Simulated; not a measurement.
Input (CCSD(T)/aug-cc-pVDZ):

Input for the program:
```yaml
crystal:
  periodic: [false, false, false]
  atoms:
    - {symbol: B, position_ang: [-0.65915023, 0.05366372, -0.02839720]}
    - {symbol: C, position_ang: [-2.15970650, 0.17582923, -0.09304346]}
    - {symbol: Br, position_ang: [0.44894422, 1.62735313, -0.08196048]}
    - {symbol: Br, position_ang: [0.17164014, -1.67787707, 0.10869621]}
    - {symbol: H, position_ang: [-2.65662284, 1.13562907, -0.17042284]}
    - {symbol: H, position_ang: [-2.80983961, -0.69058532, -0.06508071]}
basis:
  gaussian:
    orbitals: aug-cc-pVDZ
magnetization: {spin_polarized: true, initial_magnetization: 1}
correlation: {method: ccsd_t, electrons: outside_noble_gas}
output: {forces: true}
```

Output:

```
Functional definition: HF
integrals: 0.56 GiB planned
1422 factors; integrals over basis functions are off by at most 6.2e-4 eV
mean field: 1.54 GiB planned
mean field evaluation 1: about -141729.8553 eV, gradient 1.6e1 eV
mean field evaluation 2: about -141729.8685 eV, gradient 1.6e1 eV
mean field evaluation 4: about -141731.7508 eV, gradient 1.9e0 eV
mean field evaluation 8: about -141731.8025 eV, gradient 2.9e-1 eV
mean field evaluation 16: about -141729.8539 eV, gradient 1.6e1 eV
mean field evaluation 32: about -141731.8044 eV, gradient 1.7e-6 eV
mean field evaluation 64: about -141727.4546 eV, gradient 1.3e0 eV
mean field -141731.80443912 eV, -5208.5477438703 hartree, gradient 1.7e-6 eV, S^2 0.758417; 1 other end points of the search recorded, 0 dependent functions left out
30 core orbitals not correlated
reference -141731.80443912 eV, -5208.5477438703 hartree; 12, 11 occupied and 94, 95 virtual orbitals, 1422 factors
densities: 2.36 GiB planned
second order -12.06570108 eV of doubles, -0.00000000 eV of singles
coupled cluster: 1.36 GiB planned
cycle   1  -12.80498008 eV  change   -7.4e-1 eV  update   9.0e-2
cycle   2  -13.11349232 eV  change   -3.1e-1 eV  update   2.7e-2
cycle   3  -13.18981894 eV  change   -7.6e-2 eV  update   1.7e-2
cycle   4  -13.18933656 eV  change    4.8e-4 eV  update   7.2e-3
cycle   5  -13.18811930 eV  change    1.2e-3 eV  update   3.4e-3
cycle   6  -13.18873289 eV  change   -6.1e-4 eV  update   1.2e-3
cycle   7  -13.18905887 eV  change   -3.3e-4 eV  update   4.8e-4
cycle   8  -13.18907275 eV  change   -1.4e-5 eV  update   1.4e-4
cycle   9  -13.18906246 eV  change    1.0e-5 eV  update   4.9e-5
cycle  10  -13.18905240 eV  change    1.0e-5 eV  update   1.5e-5
cycle  11  -13.18905638 eV  change   -4.0e-6 eV  update   5.8e-6
cycle  12  -13.18905702 eV  change   -6.4e-7 eV  update   2.3e-6
perturbative correction -0.45024451 eV, -0.0165461805 hartree
the calculation of the forces begins
Total energy: -141745.44374066 eV, -5209.0489789566 hartree
Atom 0 at    -0.659150     0.053664    -0.028397 Å, force     0.645072    -0.052518     0.027791 eV/Å
Atom 1 at    -2.159706     0.175829    -0.093043 Å, force    -0.319739     0.026031    -0.013775 eV/Å
Atom 2 at     0.448944     1.627353    -0.081960 Å, force     0.110741     0.188911    -0.007279 eV/Å
Atom 3 at     0.171640    -1.677877     0.108696 Å, force     0.077755    -0.204258     0.015400 eV/Å
Atom 4 at    -2.656623     1.135629    -0.170423 Å, force    -0.219839     0.462826    -0.036559 eV/Å
Atom 5 at    -2.809840    -0.690585    -0.065081 Å, force    -0.293990    -0.420993     0.014422 eV/Å
Dipole moment:    -0.358929     0.029222    -0.015463 e Å
```

It need not be the lowest isomer of its formula.
